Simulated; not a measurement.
# Ga1-xInxP: energy of mixing

What does it cost to mix the two end members?

Calculated with an electronic-structure code, r2SCAN, PAW files of the set soft_1, cutoff 600 eV, Fermi–Dirac smearing 0.02 eV, k-mesh 4×4×4, no spin polarisation, no spin-orbit coupling.

Each composition is one ordered cell of the zinc blende structure with 8 sites to fill (x is the share of In on the Ga sites), chosen so that its near-neighbour pairs are as close to random as the cell allows, with cell and atoms relaxed. The cell at x = 0.125: a = 7.7938 Å, b = 7.7938 Å, c = 7.7938 Å, α = 60.00°, β = 60.00°, γ = 60.00°.

```
    x   formula  space group  mixing energy for each mixed site (meV)
    0       GaP        F-43m                                      0.0
0.125   InGa7P8        F-43m                                     35.8
 0.25   InGa3P4         Amm2                                     60.3
  0.5    InGaP2         Ima2                                     70.8
0.625  In5Ga3P8          R3m                                     71.8
 0.75   In3GaP4         Amm2                                     53.1
0.875   In7GaP8        F-43m                                     28.8
    1       InP        F-43m                                      0.0
```

**Question.** Fit the trend and give the value at x = 0.375, a row left out above.

The law is y = (1 − x) y0 + x y1 − b x(1 − x). With w = x(1 − x) and δ the distance of each inner row from the straight line, b = −Σδw/Σw².

| x | w | δ |
| --- | --- | --- |
| 0.125 | 0.1094 | 35.8 |
| 0.25 | 0.1875 | 60.3 |
| 0.5 | 0.2500 | 70.8 |
| 0.625 | 0.2344 | 71.8 |
| 0.75 | 0.1875 | 53.1 |
| 0.875 | 0.1094 | 28.8 |

Σδw = 62.86 and Σw² = 0.2117, so b = −297 meV. At x = 0.375 the law gives 69.6 meV. The run itself gives 75.8 meV, so the estimate misses by 6.2 meV, more than the largest misfit of the fitted rows (4.6 meV).

The interaction parameter of a regular solution is Ω = −b = 297 meV for each mixed site. It is positive, and Ω/2k_B = 1723 K is the top of the miscibility gap in that model, a rough figure that leaves out vibrations, ordering and substrate strain.

One small ordered cell stands for each composition, so a random alloy may differ.

Wall times in the study that this comes from, which may hold more runs than are used here (cell relaxation and bands, r2SCAN, 16 atoms, k-mesh 4×4×4, cutoff 600 eV), on shared hosts:

| formula | hardware | wall time |
| --- | --- | --- |
| GaP | 4 threads of Arm Neoverse V1 | 2.1 min |
| InGa7P8 | 4 threads of Arm Neoverse V1 | 2.5 min |
| InGa3P4 | 4 threads of Intel Xeon Platinum 8375C at 2.90GHz (Ice Lake) | 3.2 min |
| In3Ga5P8 | 4 threads of Arm Neoverse V1 | 4.7 min |
| InGaP2 | 4 threads of Intel Xeon Platinum 8559C (Emerald Rapids) | 2.7 min |
| In5Ga3P8 | 4 threads of Arm Neoverse V1 | 5.1 min |
| In3GaP4 | 4 threads of Arm Neoverse V2 | 4.8 min |
| In7GaP8 | 4 threads of Arm Neoverse V1 | 2.7 min |
| InP | 4 threads of Arm Neoverse V2 | 1.9 min |

[Logs are printed without paths, hosts, clocks, repeated set-up lines and the standing remarks that a program may print on its own settings, such as how far it seeks lower states.]
